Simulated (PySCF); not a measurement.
Gas-phase reaction: GaH3.NH3 → GaH3 + 2 H + NH

Energies from PySCF (xtb for GFN2), thermal terms from the rigid-rotor harmonic-oscillator model, ideal gas at 1 bar. † marks an energy on the PBE0/def2-TZVP geometry and frequencies; other levels use their own. CCSD(T) freezes the core. 6-31G* has spherical d functions here. Open shells (unrestricted): H (multiplicity 2), NH (multiplicity 3); the rest are closed-shell singlets. GFN2 has no spin-polarisation term. B3LYP is the form with VWN-RPA correlation. Ga: all electrons, no relativistic terms. Adducts (GaH3.NH3) have no counterpoise correction, and HF, PBE, BLYP, B3LYP and PBE0 lack dispersion. GaH3.NH3, GaH3: computed as isolated molecules; such fragments, hydroxides, amides, oligomers or adducts are transient or little studied in the gas. CCSD(T) isn't extrapolated to the basis-set limit.

| level | ΔH°(298 K), kJ |
|---|---|
| B3LYP/6-31G* | (withheld) |
| B3LYP/def2-TZVP† | (withheld) |
| CCSD(T)/def2-TZVPP† | 910 |
| GFN2-xTB | 1209 |
| HF/6-31G* | 618 |
| PBE/def2-SVP | 928 |
| PBE/def2-TZVP† | (withheld) |
| PBE0/def2-TZVP | 901 |
| ωB97M-V/def2-TZVP† | (withheld) |
| ωB97X-V/def2-TZVP† | 919 |

Some entries are withheld; supply them.


- B3LYP/6-31G*, ΔH°(298 K), kJ: 900
- B3LYP/def2-TZVP†, ΔH°(298 K), kJ: 901
- PBE/def2-TZVP†, ΔH°(298 K), kJ: 912
- ωB97M-V/def2-TZVP†, ΔH°(298 K), kJ: 921
